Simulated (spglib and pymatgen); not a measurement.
Simulated powder pattern, Cu Kα1, λ = 1.54056 Å (kinematic, ideal powder, no thermal factors, no anomalous dispersion; the 14 strongest lines at most, above 1 %, up to 2θ = 90°):

| 2θ (°) | I/Imax (%) |
|---|---|
| 32.70 | 8.6 |
| 34.18 | 100 |
| 37.98 | 33 |
| 38.09 | 8.6 |
| 42.69 | 26 |
| 42.80 | 40 |
| 59.32 | 20 |
| 59.49 | 9.9 |
| 62.13 | 6.3 |
| 65.45 | 16 |
| 68.53 | 5.2 |
| 68.76 | 19 |
| 79.15 | 13 |
| 84.27 | 11 |

Question: Which structure gives this pattern?
A. Zr2Ga, I4/mcm (No. 140), a = b = 6.6759 Å, c = 5.4727 Å, α = β = γ = 90.00°
B. ZrGe2, Cmcm (No. 63), a = 3.8114 Å, b = 15.2274 Å, c = 3.7743 Å, α = β = γ = 90.00°
C. Zr5Ga3, P6₃/mcm (No. 193), a = b = 8.0900 Å, c = 5.7696 Å, α = β = 90.00°, γ = 120.00°
D. ZrGa3, I4/mmm (No. 139), a = b = 3.8862 Å, c = 9.1006 Å, α = β = γ = 90.00°

Answer: A, Zr2Ga, I4/mcm (No. 140), a = b = 6.6759 Å, c = 5.4727 Å, α = β = γ = 90.00°

Other candidates: ZrGa3, DFT-relaxed, Materials Project mp-30685; Zr5Ga3, DFT-relaxed, Materials Project mp-1106169; ZrGe2, DFT-relaxed, Materials Project mp-2430.

The structure is the DFT-relaxed one (GGA, GGA+U or r2SCAN) of Materials Project entry mp-569833. Analysis: spglib and pymatgen, 0.01 Å.
